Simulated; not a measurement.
One thermal frame of Si (diamond structure), cell Si64, with the crystal as the starting point [in the run: it stayed crystalline; mean temperature 862 K (target 840 K); density 2.25 g/cm³, volume +4 % from the start crystal's; mean pressure 0.4 GPa against a target of 0], 840 K, computed (plane waves, PAW) at several levels on the same positions and k-sampling (Γ only); no spin polarisation or spin-orbit coupling.

The frame comes from MD with PBE. The base level is PBE (cutoff 420 eV), whose static pressure on this k-sampling is -0.1 GPa. On the run's last frame a denser k-mesh moved the forces by 0.037 eV/Å rms, the static pressure by -0.60 GPa and the free energy by -102 meV/atom, which is about how far such values are converged. That check is the base level's. Differences between levels on one k-sampling err less than the absolute values. Cutoffs of the other levels: 500 eV for r2SCAN, the files' default (420 eV for most) otherwise. Volume per atom 20.73 Å³.

```tsv
level	static pressure less the base's (GPa)	rms force change from the base (eV/Å)	cost
PBE	0	0	(base)
r2SCAN	-1.3	0.06	(not compared)
```

The program is a quantum-chemistry and plane-wave code.
